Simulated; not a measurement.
A self-consistent single point of HgF₂ (P1, 12 atoms in the cell) with the unnamed code.

Method of the run: PBE (plane waves, PAW; the unnamed code).

```
CELL_PARAMETERS angstrom
      4.77875     0.00000     0.00000
      0.00000     4.77875     0.00000
      0.00000     0.00000     4.77875
ATOMIC_POSITIONS crystal
  Hg 0.03079 0.01758 0.99658
  Hg 0.50020 0.51053 0.02909
  Hg 0.99515 0.47467 0.49716
  Hg 0.49955 0.00859 0.48757
  F  0.37206 0.41031 0.39564
  F  0.88878 0.09826 0.62808
  F  0.64483 0.89049 0.10759
  F  0.07859 0.60761 0.86844
  F  0.59986 0.60953 0.61366
  F  0.12624 0.89552 0.37995
  F  0.38943 0.10013 0.89231
  F  0.87450 0.37678 0.10394
```

Reference input (self-consistent single point, DFT, PBE, plane waves, default PAW files): kpoints.mp_grid.grid = 4 4 4; hamiltonian.xc = pbe; hamiltonian.pseudopotentials = {kind: paw} (the program's default PAW files); scf.occupations.method = gaussian; scf.occupations.width = 0.136 eV. This run's input differs from it in these lines:

Input for the unnamed code:
```diff
@@ -25,3 +25,3 @@
 scf:
-  occupations: { method: gaussian, width: 0.136 }
+  occupations: { method: gaussian, width: 0.8 }
 output:
```

Log, with long lists cut:

```
SCF iter   1: F=—  HF=-61689.986657 eV  |F-HF|=—  |Δ(HF+E_count)|=         —  Δρ=1.07e-2  dr2=7.68e-2  ethr=1.77e-3  ⟨swp⟩=5.7  Hψ=10924  notcnv=0
all-band conjugate gradients solve this SCF's bands
preconditioner: auto → Kerker (q_TF=auto, 2.830 Å⁻¹)
SCF iter   2: F=—  HF=-61689.977251 eV  |F-HF|=—  |Δ(HF+E_count)|=   9.41e-3  Δρ=4.35e-3  dr2=1.33e-2  ethr=5.65e-5  ⟨swp⟩=2.1  Hψ=4906  notcnv=0
   [... lines left out ...]
SCF iter   6: F=—  HF=-61689.975122 eV  |F-HF|=—  |Δ(HF+E_count)|=   2.56e-4  Δρ=1.26e-4  dr2=1.68e-5  ethr=7.14e-8  ⟨swp⟩=2.0  Hψ=4354  notcnv=0
SCF iter   7: F=—  HF=-61689.975119 eV  |F-HF|=—  |Δ(HF+E_count)|=   2.67e-6  Δρ=3.05e-5  dr2=1.52e-6  ethr=1.23e-8  ⟨swp⟩=2.0  Hψ=4582  notcnv=0
SCF iter   8: F=—  HF=-61689.975119 eV  |F-HF|=—  |Δ(HF+E_count)|=   3.26e-8  Δρ=1.54e-5  dr2=1.90e-7  ethr=1.12e-9  ⟨swp⟩=2.0  Hψ=4145  notcnv=0
SCF iter   9: F=-61689.975119 eV  HF=-61689.975119 eV  |F-HF|=2.78e-8  |Δ(HF+E_count)|=   1.07e-9  Δρ=8.07e-6  dr2=4.88e-8  ethr=7.35e-11  ⟨swp⟩=9.0  Hψ=13130  notcnv=0
SCF 1 converged in 9 iterations: F = -61689.975119 eV  dr2 = 4.88e-8
Free energy (F): -61689.975119 eV
Internal energy: -61689.739676 eV  (E = F + TS)
E sigma→0 (E₀):  -61689.857398 eV
Entropy (-TS):   -0.235443 eV (-19.620 meV/atom)
Fermi energy:    19.033711 eV
--- Forces (eV/Å), atoms counted from 1 ---
  atom   1  Hg    -1.92312424    -2.92187657     2.04303504
  atom   2  Hg    -3.63971281     0.92716223    -4.36337766
  atom   3  Hg    -3.51111125     2.58381243    -1.46350834
  atom   4  Hg     1.89881175     0.70794589     0.47214004
  atom   5  F     -0.46119349    -3.31284281    -1.42084958
  atom   6  F     -3.31860461    -0.75430902    -0.56663007
  atom   7  F      2.28736165    -0.50916566     0.99487179
  atom   8  F      3.13237091     1.85712556     0.57339389
   [... lines left out ...]
  atom  12  F     -0.91901211    -0.42721705     2.55092635
--- Stress (GPa, compression-positive) ---
      171.010890       3.796660      -1.511053
        3.796660     145.117036       0.554737
       -1.511053       0.554737     161.399735
  P = ⅓ Tr σ = 159.1759 GPa (1591.759 kbar)
  The stress holds the Pulay correction. Without it, at fixed plane waves, as pw.x and ABINIT print it: P = 158.3577 GPa
```

The run converged in 9 iterations. Against the reference run the free energy goes down by 7.2 meV/atom, the pressure hardly changes (159.17 to 159.18 GPa) and the largest force goes from 6.048 to 5.963 eV/Å.

The starting cell was generated: these elements placed on a structure prototype, without a prior relaxation; it need not be a known phase or ordering of this composition. Its atoms were displaced at random. With a pressure of about 159 GPa the cell is away from its equilibrium volume at this level. Forces in this geometry exceed 1 eV/Å. The unnamed code's pressure includes its estimate of the finite-basis (Pulay) stress. Without the estimate this run gives 158.36 GPa. A gap is left out here, as mesh or smearing make it unsure.

Cost on one core of a shared machine: roughly 30 s.
